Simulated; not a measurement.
# C on Al(100): change of the work function, part 2 of 4

Wanted: Δφ(θ) for C/Al(100), starting from the hollow site.

Plane-wave DFT, LDA, built-in PAW.

So far, work function, upper face (eV): step 2 (the clean slab) 4.49.

In doubt: Bader basins on short bonds can need a finer grid, which would bear on Bader charges.

## (3) Adsorbate added, k-mesh 4×4×1, coverage 0.111 ML

System of this step: Al36C (C/Al(100)). The cell holds 37 atoms: 36 Al and 1 C. Its edges and angles: a = 8.591 Å, b = 8.591 Å, c = 24.617 Å, α = 90.0°, β = 90.0°, γ = 90.0°. Vacuum lies along c.

The clean slab as it ended is repeated in the plane and the adsorbate is set on one face; the cell's size fixes the coverage, and the k-mesh shrinks with it to keep the sampling density about even. Adsorbate and upper layers relax, since the dipole depends on the height.

input.yaml

```yaml
crystal:
  lattice:
    - [8.5913473914, 0.0, 0.0]
    - [0.0, 8.5913473914, 0.0]
    - [0.0, 0.0, 24.6169415855]
  atoms:
    - { symbol: Al, position: [0.1666666667, 0.1666666667, 0.365601875] }
    - { symbol: Al, position: [0.0, 0.0, 0.4478622968] }
    - { symbol: Al, position: [0.1666666667, 0.1666666667, 0.5317763165] }
    - { symbol: Al, position: [0.0, 0.0, 0.6140869097] }
    - { symbol: Al, position: [0.1666666667, 0.5, 0.365601875] }
    - { symbol: Al, position: [0.0, 0.3333333333, 0.4478622968] }
    - { symbol: Al, position: [0.1666666667, 0.5, 0.5317763165] }
    - { symbol: Al, position: [0.0, 0.3333333333, 0.6140869097] }
    - { symbol: Al, position: [0.1666666667, 0.8333333333, 0.365601875] }
    - { symbol: Al, position: [0.0, 0.6666666667, 0.4478622968] }
    - { symbol: Al, position: [0.1666666667, 0.8333333333, 0.5317763165] }
    - { symbol: Al, position: [0.0, 0.6666666667, 0.6140869097] }
    - { symbol: Al, position: [0.5, 0.1666666667, 0.365601875] }
    - { symbol: Al, position: [0.3333333333, 0.0, 0.4478622968] }
    - { symbol: Al, position: [0.5, 0.1666666667, 0.5317763165] }
    - { symbol: Al, position: [0.3333333333, 0.0, 0.6140869097] }
    - { symbol: Al, position: [0.5, 0.5, 0.365601875] }
    - { symbol: Al, position: [0.3333333333, 0.3333333333, 0.4478622968] }
    - { symbol: Al, position: [0.5, 0.5, 0.5317763165] }
    - { symbol: Al, position: [0.3333333333, 0.3333333333, 0.6140869097] }
    - { symbol: Al, position: [0.5, 0.8333333333, 0.365601875] }
    - { symbol: Al, position: [0.3333333333, 0.6666666667, 0.4478622968] }
    - { symbol: Al, position: [0.5, 0.8333333333, 0.5317763165] }
    - { symbol: Al, position: [0.3333333333, 0.6666666667, 0.6140869097] }
    - { symbol: Al, position: [0.8333333333, 0.1666666667, 0.365601875] }
    - { symbol: Al, position: [0.6666666667, 0.0, 0.4478622968] }
    - { symbol: Al, position: [0.8333333333, 0.1666666667, 0.5317763165] }
    - { symbol: Al, position: [0.6666666667, 0.0, 0.6140869097] }
    - { symbol: Al, position: [0.8333333333, 0.5, 0.365601875] }
    - { symbol: Al, position: [0.6666666667, 0.3333333333, 0.4478622968] }
    - { symbol: Al, position: [0.8333333333, 0.5, 0.5317763165] }
    - { symbol: Al, position: [0.6666666667, 0.3333333333, 0.6140869097] }
    - { symbol: Al, position: [0.8333333333, 0.8333333333, 0.365601875] }
    - { symbol: Al, position: [0.6666666667, 0.6666666667, 0.4478622968] }
    - { symbol: Al, position: [0.8333333333, 0.8333333333, 0.5317763165] }
    - { symbol: Al, position: [0.6666666667, 0.6666666667, 0.6140869097] }
    - { symbol: C, position: [0.1666666667, 0.1666666667, 0.634398125] }
kpoints:
  mp_grid: { grid: [4, 4, 1] }
hamiltonian:
  xc: lda
scf:
  occupations: { method: fermi_dirac, width: 0.1 }
  convergence: { dr2_threshold: 1.0e-08 }
efield:
  axis: 3
  dipole_correction: true
  ramp_position: 0.97
  ramp_width: 0.06
relax:
  f_tol: 0.02
  max_steps: 60
  constraints:
    - { sites: [0, 1, 4, 5, 8, 9, 12, 13, 16, 17, 20, 21, 24, 25, 28, 29, 32, 33] }
output:
  bader: true
  write_potential: true
  write_density: true
  volumetric_format: npy
```

The run is started by

```bash
$ dft run input.yaml --threads 4 --pin off --max-ram 6144MiB --backend cpu --events-out ev --progress --plain --runs-dir out
```

Numbers of over 12 decimals in the logs are rounded to 6 here.

The program printed:

```text
[...]
Crystal: 37 atoms, lattice volume = 1817.007 Å³
Basis set: ecut = 420 eV, 35579 PW (Γ)
Bands: 93, of which v1, the nominal top of the filled ones, is band 56 counted from 1 (55 counted from 0)
Symmetry: 8 space group operations
[...]
k-points: 6 of 16
[...]
SCF iter   1: F=—  HF=-18694.868941 eV  |F-HF|=—  |Δ(HF+E_count)|=         —  Δρ=2.95e-3  dr2=1.38e0  ethr=1.77e-3  p=-0.086 e·Å  D=-8.56e-3 V/Å  ΔV_dip=0.21 eV  dr2_dipole=1.93e-1  V_vac-E_F(+/−)=4.58/4.36 eV  ⟨swp⟩=9.8  Hψ=3387  notcnv=0  defer=10
[...]
SCF iter   8: F=-18694.747412 eV  HF=-18694.747412 eV  |F-HF|=2.46e-9  |Δ(HF+E_count)|=   2.87e-8  Δρ=1.76e-7  dr2=1.27e-9  ethr=8.93e-12  p=-0.011 e·Å  D=-1.08e-3 V/Å  ΔV_dip=0.03 eV  dr2_dipole=5.18e-11  V_vac-E_F(+/−)=4.48/4.46 eV  ⟨swp⟩=9.8  Hψ=3556  notcnv=0
SCF 1 converged in 8 iterations: F = -18694.747412 eV  dr2 = 1.27e-9
[...]
relax step   1: F+E_penalty+E_count = -18694.74741187 eV  Δ(F+E_penalty+E_count) = +0.000e0 eV  max|allowed force component| = 1.386e0 eV/Å  Δτ_max = 0.0000 Å  (8 SCF iters, accepted)
[...]
SCF iter   8: F=-18695.044908 eV  HF=-18695.044908 eV  |F-HF|=1.80e-9  |Δ(HF+E_count)|=   3.93e-8  Δρ=1.36e-7  dr2=9.32e-10  ethr=8.93e-12  p=0.008 e·Å  D=7.92e-4 V/Å  ΔV_dip=-0.02 eV  dr2_dipole=5.95e-12  V_vac-E_F(+/−)=4.45/4.47 eV  ⟨swp⟩=9.8  Hψ=3657  notcnv=0
SCF 2 converged in 8 iterations: F = -18695.044908 eV  dr2 = 9.32e-10
relax step   2: F+E_penalty+E_count = -18695.04490825 eV  Δ(F+E_penalty+E_count) = -2.975e-1 eV  max|allowed force component| = 1.078e0 eV/Å  Δτ_max = 0.1947 Å  (8 SCF iters, accepted)
SCF iter   1: F=—  HF=-18695.282973 eV  |F-HF|=—  |Δ(HF+E_count)|=         —  Δρ=2.89e-3  dr2=2.30e-1  ethr=1.67e-3  p=0.008 e·Å  D=7.92e-4 V/Å  ΔV_dip=-0.02 eV  dr2_dipole=9.59e-3  V_vac-E_F(+/−)=4.45/4.47 eV  ⟨swp⟩=4.2  Hψ=1425  notcnv=0  defer=29
[...]
SCF iter   8: F=-18695.207092 eV  HF=-18695.207092 eV  |F-HF|=1.64e-9  |Δ(HF+E_count)|=   1.07e-8  Δρ=1.39e-7  dr2=8.97e-10  ethr=8.93e-12  p=0.029 e·Å  D=2.92e-3 V/Å  ΔV_dip=-0.07 eV  dr2_dipole=3.31e-12  V_vac-E_F(+/−)=4.40/4.47 eV  ⟨swp⟩=9.8  Hψ=3428  notcnv=0
SCF 3 converged in 8 iterations: F = -18695.207092 eV  dr2 = 8.97e-10
relax step   3: F+E_penalty+E_count = -18695.20709237 eV  Δ(F+E_penalty+E_count) = -1.622e-1 eV  max|allowed force component| = 4.812e-1 eV/Å  Δτ_max = 0.1947 Å  (8 SCF iters, accepted)
[...]
relax step   4: F+E_penalty+E_count = -18695.27217678 eV  Δ(F+E_penalty+E_count) = -6.508e-2 eV  max|allowed force component| = 2.318e-1 eV/Å  Δτ_max = 0.1946 Å  (8 SCF iters, accepted)
[...]
relax step   5: F+E_penalty+E_count = -18695.27700078 eV  Δ(F+E_penalty+E_count) = -4.824e-3 eV  max|allowed force component| = 4.229e-2 eV/Å  Δτ_max = 0.0450 Å  (6 SCF iters, accepted)
SCF iter   1: F=—  HF=-18695.277373 eV  |F-HF|=—  |Δ(HF+E_count)|=         —  Δρ=6.72e-5  dr2=2.99e-4  ethr=2.82e-6  p=0.039 e·Å  D=3.89e-3 V/Å  ΔV_dip=-0.10 eV  dr2_dipole=3.04e-5  V_vac-E_F(+/−)=4.37/4.47 eV  ⟨swp⟩=2.0  Hψ=1088  notcnv=0  defer=24
[...]
SCF iter   5: F=-18695.277251 eV  HF=-18695.277251 eV  |F-HF|=1.07e-8  |Δ(HF+E_count)|=   9.15e-8  Δρ=3.97e-7  dr2=4.52e-9  ethr=8.93e-12  p=0.039 e·Å  D=3.84e-3 V/Å  ΔV_dip=-0.09 eV  dr2_dipole=2.43e-10  V_vac-E_F(+/−)=4.37/4.47 eV  ⟨swp⟩=11.2  Hψ=3777  notcnv=0
SCF 6 converged in 5 iterations: F = -18695.277251 eV  dr2 = 4.52e-9
relax step   6: F+E_penalty+E_count = -18695.27725072 eV  Δ(F+E_penalty+E_count) = -2.499e-4 eV  max|allowed force component| = 3.080e-3 eV/Å  Δτ_max = 0.0061 Å  (5 SCF iters, accepted)
NSCF: frozen V_eff on 6 k-points
the band table was solved once a step of the walk had ended and its energy, with any forces and stress, was formed, with the checks that follow a solve (3731 applications of the Hamiltonian). They found nothing against the state; the energy, forces and stress were not computed again (output.eigenvalues in the input reference)
[...]
SCF converged after 5 iterations
Free energy (F): -18695.277251 eV
[...]
Internal energy: -18694.749956 eV  (E = F + TS)
E sigma→0 (E₀):  -18695.013604 eV
Entropy (-TS):   -0.527294 eV (-14.251 meV/atom)
Fermi energy:    -0.341589 eV
Dipole field:    D = 0.003842 V/Å  (p = 0.038579 e·Å, saw-weighted, corrected)
Work function:   Φ+ = 4.3741 eV   Φ− = 4.4687 eV
[...]
--- Forces (eV/Å), atoms counted from 1 ---
  atom   1  Al     0.00000000     0.00000000     0.04759772
  atom   2  Al    -0.04737846    -0.04737846     0.00803577
  atom   3  Al    -0.00000000     0.00000000    -0.00081902
  atom   4  Al    -0.00043507    -0.00043507    -0.00053963
  atom   5  Al     0.00000000     0.12318743     0.10191342
  atom   6  Al    -0.04737846     0.04737846     0.00803577
  atom   7  Al     0.00000000    -0.00308016     0.00157520
  atom   8  Al    -0.00043507     0.00043507    -0.00053963
  atom   9  Al     0.00000000    -0.12318743     0.10191342
  atom  10  Al    -0.00807663     0.00000000    -0.09753120
  atom  11  Al     0.00000000     0.00308016     0.00157520
  atom  12  Al    -0.00072473     0.00000000    -0.00030712
  atom  13  Al     0.12318743     0.00000000     0.10191342
  atom  14  Al     0.04737846    -0.04737846     0.00803577
  atom  15  Al    -0.00308016     0.00000000     0.00157520
  atom  16  Al     0.00043507    -0.00043507    -0.00053963
  atom  17  Al     0.05588857     0.05588857    -0.00859067
  atom  18  Al     0.04737846     0.04737846     0.00803577
  atom  19  Al     0.00076732     0.00076732     0.00157977
  atom  20  Al     0.00043507     0.00043507    -0.00053963
  atom  21  Al     0.05588857    -0.05588857    -0.00859067
  atom  22  Al     0.00807663     0.00000000    -0.09753120
  atom  23  Al     0.00076732    -0.00076732     0.00157977
  atom  24  Al     0.00072473     0.00000000    -0.00030712
  atom  25  Al    -0.12318743     0.00000000     0.10191342
  atom  26  Al     0.00000000    -0.00807663    -0.09753120
  atom  27  Al     0.00308016     0.00000000     0.00157520
  atom  28  Al     0.00000000    -0.00072473    -0.00030712
  atom  29  Al    -0.05588857     0.05588857    -0.00859067
  atom  30  Al     0.00000000     0.00807663    -0.09753120
  atom  31  Al    -0.00076732     0.00076732     0.00157977
  atom  32  Al     0.00000000     0.00072473    -0.00030712
  atom  33  Al    -0.05588857    -0.05588857    -0.00859067
  atom  34  Al    -0.00000000     0.00000000    -0.06980122
  atom  35  Al    -0.00076732    -0.00076732     0.00157977
  atom  36  Al     0.00000000     0.00000000    -0.00134015
  atom  37  C      0.00000000     0.00000000    -0.00080157
  max |Σ_I F_I| component: 6.22e-4 eV/Å
--- Band table (eV; the first three rows and the last of 6) ---
  k-point 0: bands = [... 52 lower, -0.6504, -0.6228, -0.5571, -0.5571, -0.5521, -0.5308, -0.4088, -0.3913, ... 33 higher]
  k-point 1: bands = [... 52 lower, -0.7801, -0.6904, -0.3461, -0.3113, -0.2743, -0.0696, -0.0420, 0.0403, ... 33 higher]
  k-point 2: bands = [... 52 lower, -0.8498, -0.4492, -0.2952, -0.1380, 0.0456, 0.0621, 0.0754, 0.1341, ... 33 higher]
  k-point 5: bands = [... 52 lower, -0.6135, -0.4364, -0.1321, 0.1745, 0.1745, 0.1833, 0.1853, 0.1920, ... 33 higher]
--- Relaxed structure (6 steps of the walk, 6 accepted, 0 SCFs on fresh bases) ---
  F+E_penalty+E_count = -18695.27725072 eV   max|allowed force component| = 3.080e-3 eV/Å
  atoms:
    - { symbol: Al, position: [0.166667, 0.166667, 0.365601875] }
    - { symbol: Al, position: [1.6666659794015235e-11, 1.6666659794015235e-11, 0.4478622968] }
    - { symbol: Al, position: [0.166667, 0.166667, 0.525306] }
    - { symbol: Al, position: [-0.00263165, -0.00263165, 0.607947] }
    - { symbol: Al, position: [0.166667, 0.500000, 0.365601875] }
    - { symbol: Al, position: [1.6666659794015235e-11, 0.333333, 0.4478622968] }
    - { symbol: Al, position: [0.166667, 0.506726, 0.527932] }
    - { symbol: Al, position: [-0.00263165, 0.335965, 0.607947] }
    - { symbol: Al, position: [0.166667, 0.833333, 0.365601875] }
    - { symbol: Al, position: [1.6666659794015235e-11, 0.666667, 0.4478622968] }
    - { symbol: Al, position: [0.166667, 0.826607, 0.527932] }
    - { symbol: Al, position: [-0.000276127, 0.666667, 0.610577] }
    - { symbol: Al, position: [0.500000, 0.166667, 0.365601875] }
    - { symbol: Al, position: [0.333333, 1.6666659794015235e-11, 0.4478622968] }
    - { symbol: Al, position: [0.506726, 0.166667, 0.527932] }
    - { symbol: Al, position: [0.335965, -0.00263165, 0.607947] }
    - { symbol: Al, position: [0.500000, 0.500000, 0.365601875] }
    - { symbol: Al, position: [0.333333, 0.333333, 0.4478622968] }
    - { symbol: Al, position: [0.501019, 0.501019, 0.526732] }
    - { symbol: Al, position: [0.335965, 0.335965, 0.607947] }
    - { symbol: Al, position: [0.500000, 0.833333, 0.365601875] }
    - { symbol: Al, position: [0.333333, 0.666667, 0.4478622968] }
    - { symbol: Al, position: [0.501019, 0.832314, 0.526732] }
    - { symbol: Al, position: [0.333609, 0.666667, 0.610577] }
    - { symbol: Al, position: [0.833333, 0.166667, 0.365601875] }
    - { symbol: Al, position: [0.666667, 1.6666659794015235e-11, 0.4478622968] }
    - { symbol: Al, position: [0.826607, 0.166667, 0.527932] }
    - { symbol: Al, position: [0.666667, -0.000276127, 0.610577] }
    - { symbol: Al, position: [0.833333, 0.500000, 0.365601875] }
    - { symbol: Al, position: [0.666667, 0.333333, 0.4478622968] }
    - { symbol: Al, position: [0.832314, 0.501019, 0.526732] }
    - { symbol: Al, position: [0.666667, 0.333609, 0.610577] }
    - { symbol: Al, position: [0.833333, 0.833333, 0.365601875] }
    - { symbol: Al, position: [0.666667, 0.666667, 0.4478622968] }
    - { symbol: Al, position: [0.832314, 0.832314, 0.526732] }
    - { symbol: Al, position: [0.666667, 0.666667, 0.608060] }
    - { symbol: C, position: [0.166667, 0.166667, 0.609814] }
--- Bader charges: 37 sites ---
  site symbol  charge [e]  shift [e]
     0     Al      0.0469     0.0000
     1     Al      0.0131     0.0000
     2     Al      0.5430     0.0003
     3     Al      0.6159     0.0003
     4     Al      0.0184     0.0000
     5     Al      0.0131     0.0000
     6     Al     -0.0957     0.0000
     7     Al      0.6159     0.0003
     8     Al      0.0184     0.0000
     9     Al     -0.0156     0.0000
    10     Al     -0.0957     0.0000
    11     Al      0.0611     0.0000
    12     Al      0.0184     0.0000
    13     Al      0.0131     0.0000
    14     Al     -0.0957     0.0000
    15     Al      0.6159     0.0003
    16     Al      0.0085     0.0000
    17     Al      0.0131     0.0000
    18     Al      0.0103     0.0000
    19     Al      0.6159     0.0003
    20     Al      0.0085     0.0000
    21     Al     -0.0156     0.0000
    22     Al      0.0103     0.0000
    23     Al      0.0611     0.0000
    24     Al      0.0184     0.0000
    25     Al     -0.0156     0.0000
    26     Al     -0.0957     0.0000
    27     Al      0.0611     0.0000
    28     Al      0.0086     0.0000
    29     Al     -0.0156     0.0000
    30     Al      0.0103     0.0000
    31     Al      0.0611     0.0000
    32     Al      0.0086     0.0000
    33     Al     -0.0207     0.0000
    34     Al      0.0103     0.0000
    35     Al     -0.0044     0.0000
    36      C     -3.0288     0.0011
  estimated error of the sums over rays = 4.9e-4 e
```

The job ended after 3.8 min (4 threads of Arm Neoverse V1, shared host; peak memory 3.1 GiB; 15 min of CPU time).

Step by step:

```csv
step,energy less that of the first step (eV),largest force component (eV/Å)
1,0.0000,1.3856
2,-0.2975,1.0780
3,-0.4597,0.4812
4,-0.5248,0.2318
5,-0.5296,0.0423
6,-0.5298,0.0031
```

Forces are held to the 8 operations that the run works with; a distortion that breaks them can't arise in this run.

The atoms that moved most (Å):

| atom | dx | dy | dz | length |
| --- | --- | --- | --- | --- |
| C37 | 0.000 | 0.000 | -0.605 | 0.605 |
| Al3 | 0.000 | 0.000 | -0.159 | 0.159 |
| Al4 | -0.023 | -0.023 | -0.151 | 0.154 |
| Al8 | -0.023 | 0.023 | -0.151 | 0.154 |
| Al16 | 0.023 | -0.023 | -0.151 | 0.154 |
| Al20 | 0.023 | 0.023 | -0.151 | 0.154 |
| Al36 | 0.000 | 0.000 | -0.148 | 0.148 |
| Al19 | 0.009 | 0.009 | -0.124 | 0.125 |

The relaxed structure:

```cif
data_structure
_symmetry_space_group_name_H-M 'P 1'
_symmetry_Int_Tables_number 1
_cell_length_a 8.5913
_cell_length_b 8.5913
_cell_length_c 24.6169
_cell_angle_alpha 90.000
_cell_angle_beta 90.000
_cell_angle_gamma 90.000
_cell_volume 1817.01
loop_
_atom_site_label
_atom_site_type_symbol
_atom_site_fract_x
_atom_site_fract_y
_atom_site_fract_z
_atom_site_occupancy
Al1 Al 0.16667 0.16667 0.36560 1
Al2 Al 0.00000 0.00000 0.44786 1
Al3 Al 0.16667 0.16667 0.52531 1
Al4 Al 0.99737 0.99737 0.60795 1
Al5 Al 0.16667 0.50000 0.36560 1
Al6 Al 0.00000 0.33333 0.44786 1
Al7 Al 0.16667 0.50673 0.52793 1
Al8 Al 0.99737 0.33596 0.60795 1
Al9 Al 0.16667 0.83333 0.36560 1
Al10 Al 0.00000 0.66667 0.44786 1
Al11 Al 0.16667 0.82661 0.52793 1
Al12 Al 0.99972 0.66667 0.61058 1
Al13 Al 0.50000 0.16667 0.36560 1
Al14 Al 0.33333 0.00000 0.44786 1
Al15 Al 0.50673 0.16667 0.52793 1
Al16 Al 0.33596 0.99737 0.60795 1
Al17 Al 0.50000 0.50000 0.36560 1
Al18 Al 0.33333 0.33333 0.44786 1
Al19 Al 0.50102 0.50102 0.52673 1
Al20 Al 0.33596 0.33596 0.60795 1
Al21 Al 0.50000 0.83333 0.36560 1
Al22 Al 0.33333 0.66667 0.44786 1
Al23 Al 0.50102 0.83231 0.52673 1
Al24 Al 0.33361 0.66667 0.61058 1
Al25 Al 0.83333 0.16667 0.36560 1
Al26 Al 0.66667 0.00000 0.44786 1
Al27 Al 0.82661 0.16667 0.52793 1
Al28 Al 0.66667 0.99972 0.61058 1
Al29 Al 0.83333 0.50000 0.36560 1
Al30 Al 0.66667 0.33333 0.44786 1
Al31 Al 0.83231 0.50102 0.52673 1
Al32 Al 0.66667 0.33361 0.61058 1
Al33 Al 0.83333 0.83333 0.36560 1
Al34 Al 0.66667 0.66667 0.44786 1
Al35 Al 0.83231 0.83231 0.52673 1
Al36 Al 0.66667 0.66667 0.60806 1
C37 C 0.16667 0.16667 0.60981 1
```

This step gave:

| Property | Result |
| --- | --- |
| energy at zero smearing | -18695.0136 eV |
| work function, upper face | 4.374 eV |
| work function, lower face | 4.469 eV |
| dipole along the normal | 0.03858 e·Å |
| step between the vacuum levels | -0.09458 eV |

Running mean over 2.025 Å of the planar mean; the ramp of the sawtooth is left out. The electron's electrostatic potential energy less the Fermi level by z:

| z (Å) | electron's electrostatic potential energy less the Fermi level (eV) |
| --- | --- |
| 3.5 | 4.47 |
| 4.0 | 4.47 |
| 4.5 | 4.47 |
| 5.0 | 4.46 |
| 5.5 | 4.45 |
| 6.0 | 4.40 |
| 6.5 | 4.23 |
| 7.0 | 3.66 |
| 7.5 | 2.02 |
| 8.0 | -0.419 |
| 8.5 | -2.77 |
| 9.0 | -4.13 |
| 9.5 | -4.45 |
| 10.0 | -4.51 |
| 10.5 | -4.53 |
| 11.0 | -4.60 |
| 11.5 | -4.77 |
| 12.0 | -4.80 |
| 12.5 | -4.76 |
| 13.0 | -4.60 |
| 13.5 | -4.60 |
| 14.0 | -4.79 |
| 14.5 | -4.95 |
| 15.0 | -4.65 |
| 15.5 | -3.25 |
| 16.0 | -0.725 |
| 16.5 | 1.91 |
| 17.0 | 3.57 |
| 17.5 | 4.14 |
| 18.0 | 4.31 |
| 18.5 | 4.36 |
| 19.0 | 4.37 |
| 19.5 | 4.37 |
| 20.0 | 4.37 |
| 20.5 | 4.37 |
| 21.0 | 4.37 |
| 21.5 | 4.37 |

The relaxation took 6 steps and lowered the energy by 0.53 eV; the largest force on the free atoms ends at 0.0031 eV/Å.

The covered face has 4.37 eV, -0.12 eV against the clean one; the bare back face has moved by -0.02 eV, a measure of how thin the slab is. The added atoms end 0.0 Å under the highest substrate atom on average, so this is no overlayer any more.

(Part 2 of 4 ends here.)

[Logs are printed without paths, hosts, clocks, repeated set-up lines and the standing remarks that a program may print on its own settings, such as how far it seeks lower states.]

[Hosts, paths, dates, database ids (printed as entryN), source tags and the programs' standing remarks are cut or masked in the printed files.]

[Maps of the electrostatic potential energy from the program leave out the sawtooth potential of an applied field or a dipole correction, so their vacuum need not be flat; planar profiles and work functions include it.]
